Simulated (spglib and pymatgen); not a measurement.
Data:

```yaml
crystal:
  lattice:
    - [5.68157, 0.00000, 0.00000]
    - [0.00000, 3.34074, 0.00000]
    - [0.00000, 0.00000, 10.72323]
  atoms:
    - { symbol: Er, position: [0.58581, 0.25000, 0.36258] }
    - { symbol: Er, position: [0.41419, 0.75000, 0.63742] }
    - { symbol: Er, position: [0.91419, 0.75000, 0.86258] }
    - { symbol: Er, position: [0.08581, 0.25000, 0.13742] }
    - { symbol: W, position: [0.90156, 0.25000, 0.61071] }
    - { symbol: W, position: [0.09844, 0.75000, 0.38929] }
    - { symbol: W, position: [0.59844, 0.75000, 0.11071] }
    - { symbol: W, position: [0.40156, 0.25000, 0.88929] }
    - { symbol: C, position: [0.65904, 0.25000, 0.74688] }
    - { symbol: C, position: [0.34096, 0.75000, 0.25312] }
    - { symbol: C, position: [0.84096, 0.75000, 0.24688] }
    - { symbol: C, position: [0.15904, 0.25000, 0.75312] }
    - { symbol: C, position: [0.22664, 0.25000, 0.48484] }
    - { symbol: C, position: [0.77336, 0.75000, 0.51516] }
    - { symbol: C, position: [0.27336, 0.75000, 0.98484] }
    - { symbol: C, position: [0.72664, 0.25000, 0.01516] }
```

**Question.** Reduce this cell to its standard setting and name the space group.

**Answer.** Orthorhombic, point group mmm, Pearson symbol oP16; the primitive cell holds 16 atoms. Sites, in one of the equivalent choices of origin:

Space group Pnma (No. 62); a = 5.682 Å, b = 3.341 Å, c = 10.723 Å, α = β = γ = 90.00°

| atom | site | symmetry | x | y | z |
|---|---|---|---|---|---|
| Er | 4c | .m. | 0.0858 | 0.2500 | 0.1374 |
| W | 4c | .m. | 0.0984 | 0.7500 | 0.3893 |
| C | 4c | .m. | 0.1590 | 0.2500 | 0.7531 |
| C | 4c | .m. | 0.2266 | 0.2500 | 0.4848 |

The structure is the DFT-relaxed one (GGA, GGA+U or r2SCAN) of Materials Project entry mp-1188587. Worked out with spglib and pymatgen to 0.01 Å.
